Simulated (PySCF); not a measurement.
Gas-phase reaction: CCl₂ + 3 CH₂ = 2 C₂H₃Cl

Energies from PySCF, thermal terms from the rigid-rotor harmonic-oscillator model, ideal gas at 1 bar. † marks an energy on the PBE0/def2-TZVP geometry and frequencies; other levels use their own. MP2 and CCSD(T) freeze the core. 6-31G* has spherical d functions here. Open shells (unrestricted): CH₂ (multiplicity 3); the rest are closed-shell singlets. B3LYP is the form with VWN-RPA correlation. MP2 isn't extrapolated to the basis-set limit; its ΔH°(298 K) is -1343.7 kJ in def2-SVP and -1372.9 kJ in def2-TZVPP. CCSD(T) isn't extrapolated to the basis-set limit; its ΔH°(298 K) is -1307.3 kJ in def2-SVP and -1324.5 kJ in def2-TZVPP. The harmonic model lacks anharmonicity and excited electronic states, which grow with temperature; levels with a mode under 35 cm⁻¹ are left out. Warning, large T1 diagnostic: CCl₂ (CCSD(T)/def2-SVP†, CCSD(T)/def2-TZVPP†).

ΔH° and ΔS° at 298 K: B3LYP/6-31G* -1354 kJ, -325 J/K; CCSD(T)/def2-SVP† -1307 kJ, -324 J/K; CCSD(T)/def2-TZVPP† -1324 kJ, -324 J/K; MP2/def2-TZVPP† -1373 kJ, -324 J/K.

With the heat capacities included, give log10 K (1 bar) at 500, 600, 800, 1600, 1800 K from B3LYP/6-31G*, CCSD(T)/def2-SVP†, CCSD(T)/def2-TZVPP†, MP2/def2-TZVPP†.


```json
[
 {"T (K)": "500", "B3LYP/6-31G*": "124.3", "CCSD(T)/def2-SVP†": "119.5", "CCSD(T)/def2-TZVPP†": "121.2", "MP2/def2-TZVPP†": "126.3"},
 {"T (K)": "600", "B3LYP/6-31G*": "100.6", "CCSD(T)/def2-SVP†": "96.6", "CCSD(T)/def2-TZVPP†": "98.1", "MP2/def2-TZVPP†": "102.3"},
 {"T (K)": "800", "B3LYP/6-31G*": "70.9", "CCSD(T)/def2-SVP†": "67.9", "CCSD(T)/def2-TZVPP†": "69.1", "MP2/def2-TZVPP†": "72.2"},
 {"T (K)": "1600", "B3LYP/6-31G*": "26.6", "CCSD(T)/def2-SVP†": "25.2", "CCSD(T)/def2-TZVPP†": "25.7", "MP2/def2-TZVPP†": "27.3"},
 {"T (K)": "1800", "B3LYP/6-31G*": "21.8", "CCSD(T)/def2-SVP†": "20.5", "CCSD(T)/def2-TZVPP†": "21.0", "MP2/def2-TZVPP†": "22.4"}
]
```
